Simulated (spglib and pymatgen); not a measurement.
**CaGe(PO$_{4}$)$_{2}$: one structure**

```cif
data_Ca4Ge4O32P8
_chemical_formula_sum 'Ca4 Ge4 P8 O32'
_space_group_name_H-M_alt 'C2/c'
_space_group_IT_number 15
_space_group_name_Hall '-C 2yc'
_cell_length_a 15.94145
_cell_length_b 5.17133
_cell_length_c 7.84020
_cell_angle_alpha 90.000
_cell_angle_beta 116.845
_cell_angle_gamma 90.000
loop_
_atom_site_label
_atom_site_type_symbol
_atom_site_symmetry_multiplicity
_atom_site_Wyckoff_symbol
_atom_site_fract_x
_atom_site_fract_y
_atom_site_fract_z
_atom_site_occupancy
Ca1 Ca 4 e 0.00000 0.21555 0.25000 1
Ge1 Ge 4 d 0.25000 0.25000 0.50000 1
P1 P 8 f 0.35869 0.24654 0.24684 1
O1 O 8 f 0.34741 0.49122 0.11752 1
O2 O 8 f 0.35133 0.00606 0.62824 1
O3 O 8 f 0.27391 0.24503 0.29136 1
O4 O 8 f 0.04427 0.23998 0.58677 1
```

Question: Which lines does a powder of this crystal give with Cu Kα radiation (λ = 1.54184 Å)?

Answer: Simulated powder pattern, Cu Kα, λ = 1.54184 Å (kinematic, ideal powder, no thermal factors, no anomalous dispersion; the 30 strongest lines at most, above 1 %, up to 2θ = 90°):

```
2θ (°)  I/Imax (%)                hkl
------  ----------  -----------------
12.45           91              (200)
20.58           53           (-1 1 1)
22.71           54           (-2 0 2)
23.85          100              (111)
24.39           12           (-3 1 1)
26.47           53           (-4 0 2)
32.22           94              (311)
33.04           70           (-5 1 1)
34.69           45              (020)
38.63           71           (-3 1 3)
43.08          9.2              (511)
43.26           34              (420)
45.68          9.9              (113)
46.37           15           (-4 0 4)
48.82           20              (222)
49.98           17           (-6 2 2)
51.39           13              (800)
54.51           19  (-8 0 4)+(-1 3 1)
55.82           15              (602)
56.01          9.0              (131)
56.46           11           (-9 1 1)
60.63           13              (331)
61.14          9.4           (-5 3 1)
64.31           23              (024)
64.81           13           (-3 3 3)
66.25           21           (-8 2 4)
67.54           11          (-11 1 3)
73.21           10              (040)
82.32          9.3              (315)
84.17          9.1  (11 1 1)+(-3 3 5)
```

Structure: Materials Project mp-1191974, relaxed with DFT. Worked out with spglib and pymatgen to 0.01 Å.
